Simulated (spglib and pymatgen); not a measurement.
**Bi2MoO6 structure problem**

This cell was written in a non-standard basis with a shifted origin.

```xyz
36
Lattice="4.7961 17.7043 3.0724 4.4038 15.3070 7.9224 8.9711 12.5899 6.9488" Properties=species:S:1:pos:R:3 pbc="T T T"
Bi     7.8672    19.2901     8.9758
Bi    14.7684    34.5444    13.7694
Bi     4.7263    15.0722     6.3654
Bi     9.4442    22.4266     7.6204
Bi    12.5127    26.9229     9.8196
Bi    11.5924    30.1120    11.5930
Bi     5.6116    11.6686     5.0260
Bi     2.5781     7.3868     2.3928
Mo     6.4929    18.3798     5.2456
Mo     8.6948    26.0333     9.2068
Mo    10.7823    23.4761    11.1450
Mo     8.5804    15.8226     7.1838
O     12.0144    23.8426     9.6473
O      9.9425    25.5069     7.7927
O     11.9618    27.8994    11.8987
O      7.6201    24.5088     8.8175
O     11.7986    24.6440    12.2556
O      7.9069    17.3227     6.0923
O      9.7796    20.2242     7.9512
O      9.7660    22.3081    10.0343
O      5.5393    16.7833     4.8304
O      7.7130    22.8177     6.0098
O      9.6969    24.9942    10.5528
O     12.1773    29.1253     9.4888
O      7.4975    21.5918     8.4198
O      5.2728    13.9420     4.4814
O      7.0041    15.8880     8.3434
O      9.4756    17.0626     8.3202
O      9.7695    27.5578     9.5962
O     14.0500    32.0268    11.3477
O      7.6852    14.5826     6.0473
O      5.5894    18.4744     6.9978
O      7.4464    19.9764     5.6608
O      9.8921    30.4748     9.9938
O     14.3990    36.7571    13.4637
O      2.8967     9.3681     4.7884
```

### Question
Reduce this cell to its standard setting and name the space group.

### Answer
Orthorhombic, point group mmm, Pearson symbol oP36; the primitive cell holds 36 atoms. Sites, in one of the equivalent choices of origin:

Space group Pbca (No. 61); a = 5.403 Å, b = 16.949 Å, c = 5.424 Å, α = β = γ = 90.00°

```json
[
 {"atom": "Bi", "site": "8c", "symmetry": "1", "x": "0.4941", "y": "0.1730", "z": "0.0224"},
 {"atom": "Mo", "site": "4a", "symmetry": "-1", "x": "0.0000", "y": "0.0000", "z": "0.0000"},
 {"atom": "O", "site": "8c", "symmetry": "1", "x": "0.0133", "y": "0.1098", "z": "0.0744"},
 {"atom": "O", "site": "8c", "symmetry": "1", "x": "0.2477", "y": "0.2511", "z": "0.2519"},
 {"atom": "O", "site": "8c", "symmetry": "1", "x": "0.2086", "y": "0.4817", "z": "0.2068"}
]
```

Coordinates from mp-555748 of the Materials Project (computed, not measured). (spglib and pymatgen; tolerance 0.01 Å.)
